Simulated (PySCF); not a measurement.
Gas-phase reaction: 2 vinylsilane + SiH₄ ⇌ c-Si₃H₆ + C₄H₁₀ (isobutane)

Method: PySCF energies plus ideal-gas RRHO corrections (1 bar). † marks an energy on the PBE0/def2-TZVP geometry and frequencies; other levels use their own. CCSD(T) freezes the core. 6-31G* has spherical d functions here. All species are closed-shell singlets. B3LYP is the form with VWN-RPA correlation. c-Si₃H₆: computed as isolated molecules; such fragments, hydroxides, amides, oligomers or adducts are transient or little studied in the gas. CCSD(T) isn't extrapolated to the basis-set limit.

B3LYP/6-31G* gives ΔH°(298 K) = -94 kJ.

**Question.** What do PBE0/def2-TZVP, B3LYP/def2-TZVP†, CCSD(T)/def2-SVP† give?

**Answer.** PBE0/def2-TZVP: -137 kJ; B3LYP/def2-TZVP†: -54 kJ; CCSD(T)/def2-SVP†: -94 kJ. For scale, ΔH°(298 K) is -94 kJ at this level, -85 kJ at ωB97M-V/def2-TZVP†, and runs from -195 to 29 kJ over the 18 levels computed († marks an energy on the PBE0/def2-TZVP geometry).
